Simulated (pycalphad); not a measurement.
All values are pycalphad results on the COST 507 light-alloy database (1999) (1 atm), not direct measurements. The database dates from 1999; later assessments differ in places, in temperatures and in the compounds included. Phase fractions are per mole of atoms.

### Question
Give the equilibrium state of Al-1.677Zn-25.2Sn (wt.%) at 820 K.

### Answer
fcc, fraction 0.875, with 1.6 Zn, 0.72 Sn wt.%; liquid, fraction 0.125, with 2.0 Zn, 84.0 Sn wt.%.

### Question
Give the equilibrium state of Al-1.677Zn-25.2Sn (wt.%) at 420 K.

### Answer
```
T = 420.00 K, P = 101325 Pa, N = 1 mol of atoms
G = -13244 J/mol, H = 3223 J/mol, S = 39.21 J/(mol K)  (SER reference)
chemical potentials (J/mol): Al -12467, Zn -21858, Sn -22121
phase             fraction      x(Al)      x(Zn)      x(Sn)
FCC_A1              0.9277     0.9907     0.0093   3.83e-06
BCT_A5              0.0723     0.0031     0.0015     0.9954
```

FCC_A1 is fcc; BCT_A5 is bct (Sn).
